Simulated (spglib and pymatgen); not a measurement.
ZnCdSe₂ in P3m1

Space group P3m1 (No. 156); a = b = 4.225 Å, c = 6.925 Å, α = β = 90.00°, γ = 120.00°

```tsv
atom	site	symmetry	x	y	z
Zn	1a	3m.	0.0000	0.0000	0.0001
Cd	1c	3m.	0.6667	0.3333	0.4971
Se	1c	3m.	0.6667	0.3333	0.1085
Se	1a	3m.	0.0000	0.0000	0.6422
```

Task: How many optical modes are there at Γ, of which symmetry, and which show in IR and Raman spectra?

Result: Point group 3m, 4 atoms in the primitive cell, 12 modes. Γ = 4A1 + 4E. Acoustic: A1 + E. IR active: 3A1 + 3E. Raman active: 3A1 + 3E. Silent: none. (Labels as in phonopy's character tables, standard setting.)

Structure: Materials Project mp-1215451, relaxed with DFT. Worked out with spglib and pymatgen to 0.01 Å.
